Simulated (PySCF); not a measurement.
Gas-phase reaction: 3 SiCl2F2 + Si = 2 SiCl3F + 2 SiF2

Method: PySCF energies (xtb for GFN2) plus ideal-gas RRHO corrections (1 bar). † marks an energy on the PBE0/def2-TZVP geometry and frequencies; other levels use their own. MP2 freezes the core. Open shells (unrestricted): Si (multiplicity 3); the rest are closed-shell singlets. GFN2 has no spin-polarisation term. Spin-orbit splitting is ignored; it lowers the true energy and changes the entropy of Si. MP2 isn't extrapolated to the basis-set limit.

```json
[
 {"level": "GFN2-xTB", "ΔH°(298 K), kJ": "[?]"},
 {"level": "MP2/def2-SVP†", "ΔH°(298 K), kJ": "-75"},
 {"level": "MP2/def2-TZVPP†", "ΔH°(298 K), kJ": "-87"},
 {"level": "PBE0/def2-SVP†", "ΔH°(298 K), kJ": "[?]"},
 {"level": "PBE0/def2-TZVP", "ΔH°(298 K), kJ": "[?]"},
 {"level": "r2SCAN/def2-TZVP†", "ΔH°(298 K), kJ": "[?]"},
 {"level": "LDA/def2-TZVP†", "ΔH°(298 K), kJ": "-149"},
 {"level": "ωB97M-V/def2-TZVP†", "ΔH°(298 K), kJ": "-138"}
]
```

Problem. What belongs in the gaps?

Solution. 
- GFN2-xTB, ΔH°(298 K), kJ: -207
- PBE0/def2-SVP†, ΔH°(298 K), kJ: -100
- PBE0/def2-TZVP, ΔH°(298 K), kJ: -99
- r2SCAN/def2-TZVP†, ΔH°(298 K), kJ: -82
